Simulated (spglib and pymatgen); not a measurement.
# Tb₁₂(ReC₃)₅: one structure

A powder of Tb12(ReC3)5 is hexagonal.

Simulated powder pattern, Cu Kα, λ = 1.54184 Å (kinematic, ideal powder, no thermal factors, no anomalous dispersion; the 18 strongest lines at most, above 1 %, up to 2θ = 90°):

```csv
2θ (°),I/Imax (%)
16.46,6.3
19.73,7.4
30.76,100
33.69,23
34.67,41
34.93,37
37.71,15
38.98,8.0
44.50,6.2
48.08,8.0
50.04,29
55.07,5.6
57.79,5.7
57.89,6.0
60.07,16
63.19,5.5
68.43,8.3
84.16,6.6
```

Assign Miller indices and find the cell.

Centring P, a = b = 10.773 Å, c = 5.137 Å, α = β = 90.00°, γ = 120.00°. Lines: 16.46° (1 1 -2 0), 19.73° (1 0 -1 1), 30.76° (2 1 -3 1), 33.69° (3 0 -3 1), 34.67° (3 1 -4 0), 34.93° (0002), 37.71° (2 2 -4 1), 38.98° (3 1 -4 1), 44.50° (4 1 -5 0), 48.08° (4 1 -5 1), 50.04° (3 1 -4 2), 55.07° (4 2 -6 1), 57.79° (4 1 -5 2), 57.89° (5 1 -6 1), 60.07° (2 1 -3 3), 63.19° (3 3 -6 2), 68.43° (6 1 -7 1), 84.16° (3 1 -4 4). The structure behind the pattern has space group P-62m (No. 189); the lines alone need not fix it.

Structure: Materials Project mp-1204651, relaxed with DFT. Worked out with spglib and pymatgen to 0.01 Å.
